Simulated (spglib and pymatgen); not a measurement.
NaNi2H3(SO5)2 structure problem

```cif
data_H6Na2Ni4O20S4
_chemical_formula_sum 'Na2 Ni4 H6 S4 O20'
_space_group_name_H-M_alt 'Cm'
_space_group_IT_number 8
_space_group_name_Hall 'C -2y'
_cell_length_a 8.68094
_cell_length_b 6.27242
_cell_length_c 7.40890
_cell_angle_alpha 90.000
_cell_angle_beta 115.324
_cell_angle_gamma 90.000
loop_
_atom_site_label
_atom_site_type_symbol
_atom_site_symmetry_multiplicity
_atom_site_Wyckoff_symbol
_atom_site_fract_x
_atom_site_fract_y
_atom_site_fract_z
_atom_site_occupancy
Na1 Na 2 a 0.00190 0.50000 0.50100 1
Ni1 Ni 4 b 0.25300 0.24920 0.00050 1
H1 H 2 a 0.19870 0.50000 0.23570 1
H2 H 2 a 0.31220 0.00000 0.77200 1
H3 H 2 a 0.00950 0.50000 0.00750 1
S1 S 2 a 0.09510 0.00000 0.29390 1
S2 S 2 a 0.40940 0.50000 0.70840 1
O1 O 2 a 0.15840 0.50000 0.08910 1
O2 O 2 a 0.35130 0.00000 0.91800 1
O3 O 4 b 0.48750 0.30360 0.24880 1
O4 O 4 b 0.01770 0.19560 0.75330 1
O5 O 2 a 0.22280 0.00000 0.50130 1
O6 O 2 a 0.28110 0.50000 0.50110 1
O7 O 2 a 0.19040 0.00000 0.16060 1
O8 O 2 a 0.31250 0.50000 0.84010 1
```

Problem. Which lines does a powder of this crystal give with Mo Kα radiation (λ = 0.71073 Å)?

Solution. Simulated powder pattern, Mo Kα, λ = 0.71073 Å (kinematic, ideal powder, no thermal factors, no anomalous dispersion; the 30 strongest lines at most, above 1 %, up to 2θ = 45°):

```tsv
2θ (°)	d (Å)	I/Imax (%)	hkl
6.08	6.697	100	(001)
8.32	4.899	28	(110)
9.54	4.276	12	(-2 0 1)
10.39	3.923	18	(200)
11.55	3.530	12	(111)
12.17	3.351	75	(-2 0 2)
12.79	3.190	48	(-1 1 2)
14.13	2.889	70	(201)
14.38	2.840	60	(021)
15.56	2.626	19	(-3 1 1)
16.16	2.529	80	(-2 2 1)
16.52	2.474	13	(112)
17.86	2.290	43	(-2 2 2)
19.16	2.136	28	(202)
20.87	1.962	13	(400)
21.27	1.926	21	(-2 2 3)
22.54	1.819	19	(023)
23.15	1.771	16	(-4 2 1)
23.23	1.765	13	(222)
24.49	1.676	19	(-4 0 4)
24.51	1.674	15	(004)
24.68	1.663	19	(420)
24.86	1.651	38	(-4 2 3)+(132)
25.75	1.595	13	(-2 2 4)
26.20	1.568	21	(040)
27.55	1.492	15	(421)
28.05	1.467	13	(223)
29.89	1.378	16	(241)
31.41	1.313	15	(-6 2 2)
33.54	1.232	12	(025)
```

The structure is the DFT-relaxed one (GGA, GGA+U or r2SCAN) of Materials Project entry mp-1221038. Analysis: spglib and pymatgen, 0.01 Å.
